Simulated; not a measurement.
System: disilene, Si2H4 (charge 0, singlet). 
Structure (B3LYP-D3(BJ)/def2-TZVP minimum search):
```xyz
6

Si    -1.0649    -0.0301     0.1741
Si     1.0649     0.0301    -0.1741
H     -1.8845     1.1541    -0.1595
H     -1.7937    -1.3004    -0.0278
H      1.8845    -1.1541     0.1595
H      1.7937     1.3004     0.0278
```

Basis-set convergence of Hartree-Fock and CCSD correlation energies (hartree) with the program. Correlated levels leave the core frozen unless marked. Spin-orbit coupling is left out. No relativistic terms.

The Hartree-Fock reference is unstable (checked in the largest basis), which strains HF and MP2. 

```
basis        functions       E(HF)  E(corr, CCSD)
-----------  ---------  ----------  -------------
cc-pV(D+d)Z         66  -580.12148       -0.24538
cc-pV(T+d)Z        134  -580.14326       -0.28785
cc-pV(Q+d)Z        248  -580.14971       -0.30118
```

Extrapolating the two largest sets (X = 3 and 4) as X^-3: E(corr) = (64·(-0.30118) - 27·(-0.28785))/37 = -0.3109 Eh, an estimate of the basis-set limit. The largest set recovers 96.9 % of it, the smallest 78.9 %.
